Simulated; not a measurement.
# 2H-HfCl2 bilayer (AA) in a perpendicular field, part 2 of 2

Aim: how the 2H-HfCl2 bilayer (AA) screens a field along its normal, and what the field does to its bands. A positive field points along +c.

Plane-wave DFT, PBE-D3(BJ), built-in PAW (the session's first sound run).

So far, gap along the path (eV): step 3 (single point, field 0, start network) 0.843; step 5 (field -0.05 V/Å) 0.794; step 6 (field 0.1 V/Å) 0.718; step 7 (field 0.2 V/Å) 0.546; step 8 (field 0.3 V/Å) 0.381.

## Step 12: Response, atoms relaxed

This step: plane-wave DFT, PBE-D3(BJ), built-in PAW; response to a field along the normal, atoms relaxed.

The same analysis on the two relaxed runs holds the ionic part too; their mesh is coarser, so small differences from the held value can come from that.

This step gave:

* equivalent conductor thickness p/(ε₀AE): 10.01 Å

Table of dipole of the cell by applied field:

| applied field (V/Å) | dipole of the cell (e·Å) |
| --- | --- |
| -0.1000 | -0.0527 |
| 0.1000 | 0.0527 |

Local field over the applied field, running mean. From the potentials at -0.1 and 0.1 V/Å; running mean over 2.5 Å. The local field over applied field by z:

| z (Å) | local field over applied field |
| --- | --- |
| 4.5 | 0.999 |
| 5.0 | 0.997 |
| 5.5 | 0.992 |
| 6.0 | 0.978 |
| 6.5 | 0.939 |
| 7.0 | 0.834 |
| 7.5 | 0.704 |
| 8.0 | 0.580 |
| 8.5 | 0.442 |
| 9.0 | 0.288 |
| 9.5 | 0.162 |
| 10.0 | 0.0626 |
| 10.5 | 0.00401 |
| 11.0 | 0.00419 |
| 11.5 | 0.0609 |
| 12.0 | 0.155 |
| 12.5 | 0.284 |
| 13.0 | 0.418 |
| 13.5 | 0.513 |
| 14.0 | 0.537 |
| 14.5 | 0.539 |
| 15.0 | 0.502 |
| 15.5 | 0.401 |
| 16.0 | 0.261 |
| 16.5 | 0.143 |
| 17.0 | 0.0468 |
| 17.5 | 8.6e-4 |
| 18.0 | 0.00827 |
| 18.5 | 0.0782 |
| 19.0 | 0.175 |
| 19.5 | 0.313 |
| 20.0 | 0.463 |
| 20.5 | 0.598 |
| 21.0 | 0.722 |
| 21.5 | 0.854 |
| 22.0 | 0.947 |
| 22.5 | 0.981 |
| 23.0 | 0.993 |
| 23.5 | 0.998 |
| 24.0 | 0.999 |

Electrons, planar mean, per unit field. The induced electron density by z:

z (Å), induced electron density (e/Å³ per V/Å) and a bar from the least value:
```
      4.5     0.0000 ###############
      5.0     0.0000 ###############
      5.5     0.0000 ###############
      6.0     0.0001 ###############
      6.5     0.0003 ###############
      7.0     0.0008 ###############
      7.5     0.0021 ###############
      8.0     0.0051 ################
      8.5     0.0054 ################
      9.0     0.0010 ###############
      9.5    -0.0050 #############
     10.0    -0.0187 ########
     10.5    -0.0394 
     11.0     0.0405 #############################
     11.5     0.0165 #####################
     12.0     0.0040 ################
     12.5    -0.0009 ##############
     13.0    -0.0051 #############
     13.5    -0.0042 #############
     14.0    -0.0011 ##############
     14.5     0.0015 ###############
     15.0     0.0047 ################
     15.5     0.0043 ################
     16.0     0.0006 ###############
     16.5    -0.0049 #############
     17.0    -0.0211 #######
     17.5    -0.0343 ##
     18.0     0.0420 ##############################
     18.5     0.0141 ####################
     19.0     0.0039 ################
     19.5    -0.0012 ##############
     20.0    -0.0061 ############
     20.5    -0.0046 #############
     21.0    -0.0018 ##############
     21.5    -0.0007 ##############
     22.0    -0.0002 ##############
     22.5    -0.0001 ##############
     23.0     0.0000 ###############
     23.5     0.0000 ###############
     24.0     0.0000 ###############
```

The induced dipole is that of a conductor 10.01 Å thick.

## Step 13: With spin-orbit coupling, k-mesh 12×12×1

This step: plane-wave DFT, PBE, fully relativistic PAW with spin-orbit coupling.

Heavy atoms split their bands by spin-orbit coupling, so this run uses fully relativistic files and two-component states.

input.yaml

```yaml
crystal:
  lattice:
    - [3.3158004724, 0.0, 0.0]
    - [-1.6579002362, 2.871567443, 0.0]
    - [0.0, 0.0, 28.4277885502]
  atoms:
    - { symbol: Cl, position: [0.3333333333, 0.6666666667, 0.316591633] }
    - { symbol: Hf, position: [0.0, 0.0, 0.3776760485] }
    - { symbol: Cl, position: [0.3333333333, 0.6666666667, 0.4386368382] }
    - { symbol: Cl, position: [0.3333333333, 0.6666666667, 0.5613631618] }
    - { symbol: Hf, position: [0.0, 0.0, 0.6223239515] }
    - { symbol: Cl, position: [0.3333333333, 0.6666666667, 0.683408367] }
kpoints:
  mp_grid: { grid: [12, 12, 1] }
  band_path: { path: [[0, 0, 0], [0.12, 0, 0]], npoints: 24 }
hamiltonian:
  xc: pbe
  pseudopotentials: { kind: paw_fr }
magnetization:
  noncollinear: true
  spin_orbit: true
scf:
  occupations: { method: fermi_dirac, width: 0.05 }
  convergence: { dr2_threshold: 1.0e-09 }
efield:
  axis: 3
  dipole_correction: true
  ramp_position: 0.97
  ramp_width: 0.06
  amplitude: 0
output:
  write_potential: true
  write_density: true
  volumetric_format: npy
```

Started as:

```bash
dft run input.yaml --threads 4 --pin off --max-ram 6144MiB --backend cpu --events-out ev --progress --plain --runs-dir out
```

Elapsed: 83 s, on 4 threads of Arm Neoverse V2, shared host; peak memory 2.5 GiB.

This step gave:

```
dipole along the normal            : -2.78e-7 e·Å
gap along the path                 : 1.742 eV
smallest direct gap along the path : 1.754 eV
gap, the smaller of path and mesh  : 0.8308 eV
```

The electronic bands at the labelled points (eV, zero at the Fermi level of the run, which the smearing sets inside the gap):

| point | band 77 | band 78 | band 79 | band 80 | band 81 | band 82 | band 83 | band 84 |
| --- | --- | --- | --- | --- | --- | --- | --- | --- |
| Γ | -1.44 | -1.44 | -1.14 | -1.14 | 0.78 | 0.78 | 0.80 | 0.80 |
| halfway | -1.42 | -1.42 | -1.13 | -1.13 | 0.74 | 0.74 | 0.79 | 0.79 |
| end | -1.36 | -1.36 | -1.14 | -1.14 | 0.61 | 0.61 | 0.73 | 0.73 |

The gap is 0.83 eV. The band edges sampled here don't span that gap, so no ionisation energy or affinity is read off.

## Step 14: Spin splitting near the zone centre, field 0

This step: plane-wave DFT, PBE, fully relativistic PAW with spin-orbit coupling; spin splitting near the zone centre.

Levels that meet at the zone centre are followed outwards; a split that grows in proportion to k gives the Rashba parameter as ΔE/2k.

This step gave:

- largest split over 2k that stays linear in k: 0 eV Å

Groups of levels that meet at the zone centre and whose split, tested at two k, grows in proportion to k or stays under 1 meV; groups that fail this test are left out. Spin splitting, by row:

| level at the first point (eV from the Fermi level) | states | split at k = 0.033 1/A (eV) | split over 2k (eV Å) |
| --- | --- | --- | --- |
| -1.445 | 2 | 0 | 0 |
| -1.135 | 2 | 0 | 0 |
| 0.7784 | 2 | 0 | 0 |
| 0.8022 | 2 | 0 | 0 |
| 1.118 | 2 | 0 | 0 |
| 1.142 | 2 | 0 | 0 |
| 1.455 | 2 | 0 | 0 |
| 1.605 | 2 | 0 | 0 |
| 1.954 | 2 | 0 | 0 |
| 1.964 | 2 | 1.00e-4 | 0 |

## Step 15: With spin-orbit coupling, k-mesh 12×12×1, field 0.3 V/Å

This step: plane-wave DFT, PBE, fully relativistic PAW with spin-orbit coupling.

The same in a field along the normal.

Changes to input.yaml since step 13:

```diff
@@ -27,5 +27,5 @@
   dipole_correction: true
-  ramp_position: 0.97
-  ramp_width: 0.06
-  amplitude: 0
+  ramp_position: 0.9524
+  ramp_width: 0.0951
+  amplitude: 0.3
 output:
```

It took 93 s on 4 threads; peak memory 2.5 GiB; 6.1 min of CPU time.

Numbers from this step:

* energy at zero smearing: -35807.0474 eV
* dipole along the normal: 0.1586 e·Å
* gap along the path: 1.331 eV
* smallest direct gap along the path: 1.332 eV
* gap, the smaller of path and mesh: 0.3806 eV

The dipole is 0.159 e·Å, and the gap 0.381 eV.

## Step 16: Spin splitting near the zone centre, field 0.3 V/Å

This step: plane-wave DFT, PBE, fully relativistic PAW with spin-orbit coupling; spin splitting near the zone centre.

This step gave:

* largest split over 2k that stays linear in k: 0.3428 eV Å

## Step 17: The same run with other settings: basis.ecutwfc = "450 eV"

This step: plane-wave DFT, PBE-D3(BJ), built-in PAW.

A run with a changed input: it repeats the earlier run at 0.05 V/Å with basis.ecutwfc to 450 eV.

input.yaml, the sections that differ from step 15:

```yaml
kpoints:
  mp_grid: { grid: [18, 18, 1] }
  band_path:
    path: [[0, 0, 0], [0.5, 0, 0], [0.33333333, 0.33333333, 0], [0, 0, 0]]
    npoints: 16
hamiltonian:
  xc: pbe
  dispersion: d3bj
scf:
  occupations: { method: fermi_dirac, width: 0.05 }
  convergence: { dr2_threshold: 1.0e-10 }
efield:
  axis: 3
  dipole_correction: true
  ramp_position: 0.97
  ramp_width: 0.06
  amplitude: 0.05
basis:
  ecutwfc: "450 eV"
# crystal, output: as in step 15
# magnetization: removed
```

It took 22 s on 4 threads; peak memory 0.93 GiB; 87 s of CPU time.

Numbers from this step:

```yaml
dipole_along_the_normal: 0.02598 e·Å
gap_along_the_path: 0.7938 eV
smallest_direct_gap_along_the_path: 1.641 eV
gap_the_smaller_of_path_and_mesh: 0.7938 eV
```

The electronic bands at the labelled points (eV, zero at the Fermi level of the run, which the smearing sets inside the gap):

| point | band 37 | band 38 | band 39 | band 40 | band 41 | band 42 | band 43 | band 44 |
| --- | --- | --- | --- | --- | --- | --- | --- | --- |
| Γ | -4.75 | -4.75 | -1.46 | -1.13 | 0.90 | 0.90 | 1.01 | 1.01 |
| halfway | -5.15 | -5.05 | -1.51 | -1.38 | 0.76 | 1.05 | 1.83 | 1.93 |
| M | -5.26 | -5.15 | -1.81 | -1.68 | 1.93 | 2.17 | 2.34 | 2.61 |
| halfway | -5.93 | -5.79 | -1.21 | -1.09 | 2.10 | 2.31 | 2.39 | 2.54 |
| K | -6.18 | -5.87 | -0.46 | -0.36 | 1.84 | 2.10 | 2.21 | 2.31 |
| halfway | -5.35 | -5.33 | -1.37 | -1.26 | 0.56 | 0.85 | 2.16 | 2.39 |
| Γ | -4.75 | -4.75 | -1.46 | -1.13 | 0.90 | 0.90 | 1.01 | 1.01 |

| quantity | this run | earlier run | difference |
| --- | --- | --- | --- |
| dipole along the normal (e·Å) | 0.02598 | 0.02598 | -4.8e-8 |
| gap along the path (eV) | 0.7938 | 0.7937 | 4.2e-5 |
| smallest direct gap along the path (eV) | 1.641 | 1.641 | -1.0e-5 |

Nothing in the table moves by 0.01 in its unit (for the dipole 0.5 % and 5e-5 e·Å).

## Step 18: A changed input

Another changed input: it repeats the earlier run at 0.05 V/Å with scf.n_extra_bands to 16, scf.occupations.width from 0.05 removed and scf.occupations.method from fermi_dirac to tetrahedron_uncorrected.

Changes to input.yaml since step 17:

```diff
@@ -21,4 +21,5 @@
 scf:
-  occupations: { method: fermi_dirac, width: 0.05 }
+  occupations: { method: tetrahedron_uncorrected }
   convergence: { dr2_threshold: 1.0e-10 }
+  n_extra_bands: 16
 efield:
@@ -33,3 +34 @@
   volumetric_format: npy
-basis:
-  ecutwfc: "450 eV"
```

Elapsed: 24 s, on 4 threads; peak memory 0.97 GiB; 95 s of CPU time.

This step gave:

- gap on the k-mesh: 0.8046 eV
- dipole along the normal: 0.02596 e·Å
- gap along the path: 0.7935 eV
- gap, the smaller of path and mesh: 0.7935 eV

Electronic bands along the path, in eV, zero at the Fermi level:

| point | band 37 | band 38 | band 39 | band 40 | band 41 | band 42 | band 43 | band 44 |
| --- | --- | --- | --- | --- | --- | --- | --- | --- |
| Γ | -4.39 | -4.39 | -1.10 | -0.78 | 1.26 | 1.26 | 1.36 | 1.36 |
| halfway | -4.80 | -4.69 | -1.15 | -1.03 | 1.12 | 1.41 | 2.19 | 2.29 |
| M | -4.90 | -4.79 | -1.45 | -1.32 | 2.29 | 2.53 | 2.70 | 2.97 |
| halfway | -5.57 | -5.43 | -0.85 | -0.74 | 2.45 | 2.67 | 2.75 | 2.90 |
| K | -5.82 | -5.51 | -0.10 | 0.00 | 2.20 | 2.46 | 2.57 | 2.67 |
| halfway | -5.00 | -4.97 | -1.01 | -0.90 | 0.91 | 1.21 | 2.51 | 2.74 |
| Γ | -4.39 | -4.39 | -1.10 | -0.78 | 1.26 | 1.26 | 1.36 | 1.36 |

| quantity | this run | earlier run | difference |
| --- | --- | --- | --- |
| dipole along the normal (e·Å) | 0.02596 | 0.02598 | -1.8e-5 |
| gap along the path (eV) | 0.7935 | 0.7937 | -2.2e-4 |
| smallest direct gap along the path (eV) | 1.641 | 1.641 | -1.6e-4 |

Nothing in the table moves by 0.01 in its unit (for the dipole 0.5 % and 5e-5 e·Å). The run took 15 SCF cycles against 13.

The path shows an indirect gap of 0.79 eV (valence top at K, conduction bottom between K and Γ). The least direct gap is 1.64 eV.

## Step 19: Outcome

```yaml
gap_without_field: 0.843 eV
ionisation_energy_upper_face: 3.69 eV
electron_affinity_upper_face: 2.85 eV
equivalent_conductor_thickness_atoms_held: 9.88 Å
equivalent_conductor_thickness_atoms_relaxed: 10.0 Å
largest_split_over_2k_that_stays_linear_in_k_at_0_v_a: 0 eV Å
largest_split_over_2k_that_stays_linear_in_k_at_0p3_v_a: 0.343 eV Å
```

The induced dipole equals that of a perfect conductor 9.88 Å thick, while the outer atoms lie 10.43 Å apart; an out-of-plane ε follows only once a thickness t is chosen, by 1 − 1/ε = 9.88 Å / t. The gap goes from 0.84 eV to 0.38 eV at 0.3 V/Å. Letting the atoms follow the field adds 0.13 Å to the equivalent conductor thickness: the ionic part of the response. Semilocal functionals give gaps that are too small, and excitons are not included. The field series itself is without spin-orbit coupling.

[Logs are printed without paths, hosts, clocks, repeated set-up lines and the standing remarks that a program may print on its own settings, such as how far it seeks lower states.]

[Hosts, paths, dates, database ids (printed as entryN), source tags and the programs' standing remarks are cut or masked in the printed files.]

[Maps of the electrostatic potential energy from the program leave out the sawtooth potential of an applied field or a dipole correction, so their vacuum need not be flat; planar profiles and work functions include it.]
